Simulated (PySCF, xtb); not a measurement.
difluoro(methoxymethyl)borane (C2H5BF2O), SMILES COCB(F)F. Other conformers were not sampled.

Harmonic wavenumbers (cm⁻¹) from GFN2-xTB in xtb at its own minimum, in rising order: 50, 96, 124, 232, 329, 373, 401, 504, 771, 824, 990, 1111, 1132, 1156, 1187, 1238, 1325, 1330, 1404, 1456, 1467, 1487, 2796, 2842, 2898, 2920, 3038.

Problem. What does PBE-D3(BJ)/def2-SVP run with PySCF give at its own minimum? (Estimate from the structure and the level; the computed values follow.)

Solution. 68, 102, 140, 244, 334, 386, 463, 536, 778, 859, 988, 1136, 1150, 1182, 1197, 1220, 1376, 1398, 1404, 1408, 1416, 1448, 2845, 2865, 2883, 2937, 3064. Paired by order, the mean absolute difference is 26 cm⁻¹ and the zero-point energies are 47.9 and 48.4 kcal/mol.
